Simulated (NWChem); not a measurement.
```json
[
 {"": "A", "SMILES": "C#C[SiH2]OC#N", "formula": "C3H3NOSi", "geometry optimised at": "PBE0/def2-SVP"},
 {"": "B", "SMILES": "N#CC1=CO[SiH2]1", "formula": "C3H3NOSi", "geometry optimised at": "PBE0/def2-SVP"},
 {"": "C", "SMILES": "N#CC1=C[SiH2]O1", "formula": "C3H3NOSi", "geometry optimised at": "PBE0/def2-SVP"},
 {"": "D", "SMILES": "C([SiH2]N=C=O)#C", "formula": "C3H3NOSi", "geometry optimised at": "PBE0/def2-SVP"}
]
```

**Question.** Rank by dipole moment, lowest first, as NWChem gives it at BLYP/def2-TZVP. Flexible species stand in one conformer each, which need not be the lowest.

**Answer.** D (2.23 D), B (4.05 D), C (4.46 D), A (4.91 D)
